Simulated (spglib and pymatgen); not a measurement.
## LuHO2: one structure

```cif
data_H2Lu2O4
_chemical_formula_sum 'Lu2 H2 O4'
_space_group_name_H-M_alt 'P21'
_space_group_IT_number 4
_space_group_name_Hall 'P 2yb'
_cell_length_a 4.20081
_cell_length_b 3.50644
_cell_length_c 5.76909
_cell_angle_alpha 90.000
_cell_angle_beta 109.323
_cell_angle_gamma 90.000
loop_
_space_group_symop_operation_xyz
  'x, y, z'
  '-x, y+1/2, -z'
loop_
_atom_site_label
_atom_site_type_symbol
_atom_site_symmetry_multiplicity
_atom_site_Wyckoff_symbol
_atom_site_fract_x
_atom_site_fract_y
_atom_site_fract_z
_atom_site_occupancy
Lu1 Lu 2 a 0.33264 0.22747 0.18811 1
H1 H 2 a 0.01655 0.68515 0.42204 1
O1 O 2 a 0.76737 0.22944 0.05328 1
O2 O 2 a 0.24966 0.73278 0.43924 1
```

List the strongest reflections for Cu Kα radiation (λ = 1.54184 Å).

Simulated powder pattern, Cu Kα, λ = 1.54184 Å (kinematic, ideal powder, no thermal factors, no anomalous dispersion; the 30 strongest lines at most, above 1 %, up to 2θ = 90°):

```tsv
2θ (°)	d (Å)	I/Imax (%)	hkl
16.28	5.444	35	(001)
22.43	3.964	28	(100)
22.97	3.872	45	(-1 0 1)
30.32	2.948	100	(011)
32.03	2.795	51	(101)
32.90	2.722	15	(002)
33.19	2.699	34	(-1 0 2)
34.14	2.626	40	(110)
34.51	2.599	53	(-1 1 1)
42.02	2.150	34	(012)
42.25	2.139	8.6	(-1 1 2)
43.09	2.099	24	(-2 0 1)
45.78	1.982	8.9	(200)
50.28	1.815	13	(003)
52.17	1.753	18	(020)
53.07	1.725	20	(210)
53.53	1.712	29	(112)
54.12	1.695	27	(-2 1 2)
54.82	1.675	24	(-1 1 3)
56.28	1.635	6.7	(-2 0 3)
57.72	1.597	7.8	(-1 2 1)
60.81	1.523	11	(211)
62.54	1.485	16	(121)
63.25	1.470	12	(-1 2 2)
64.63	1.442	7.4	(-1 0 4)
69.91	1.346	11	(-2 2 1)
73.03	1.296	8.6	(-3 1 1)
74.83	1.269	7.2	(014)
75.38	1.261	7.7	(023)
88.95	1.100	6.8	(-3 1 4)
```

Structure: Materials Project mp-625367, relaxed with DFT. Analysis: spglib and pymatgen, 0.01 Å.
